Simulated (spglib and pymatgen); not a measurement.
```cif
data_Mn16O56Tl16
_chemical_formula_sum 'Mn16 Tl16 O56'
_space_group_name_H-M_alt 'Fd-3m :1'
_space_group_IT_number 227
_space_group_name_Hall 'F 4d 2 3 -1d'
_cell_length_a 9.91061
_cell_length_b 9.91061
_cell_length_c 9.91061
_cell_angle_alpha 90.000
_cell_angle_beta 90.000
_cell_angle_gamma 90.000
loop_
_atom_site_label
_atom_site_type_symbol
_atom_site_symmetry_multiplicity
_atom_site_Wyckoff_symbol
_atom_site_fract_x
_atom_site_fract_y
_atom_site_fract_z
_atom_site_occupancy
Mn1 Mn 16 c 0.12500 0.12500 0.12500 1
Tl1 Tl 16 d 0.62500 0.62500 0.62500 1
O1 O 8 b 0.50000 0.50000 0.50000 1
O2 O 48 f 0.00000 0.00000 0.19926 1
```

Task: Treat the ions as point charges Mn +4, Tl +3, O -2: what are the Madelung potentials and the lattice sum per formula unit?

Result: Ewald energy -453.43 eV per Mn2Tl2O7 (-43749 kJ/mol). Potentials: Mn (16c) -47.35 V, Tl (16d) -30.93 V, O (8b) 24.44 V, O (48f) 24.47 V (zero of potential: the cell average). This is the point-charge term alone, without repulsion, polarisation or covalency.

The structure is the DFT-relaxed one (GGA, GGA+U or r2SCAN) of Materials Project entry mp-22354. (spglib and pymatgen; tolerance 0.01 Å.)
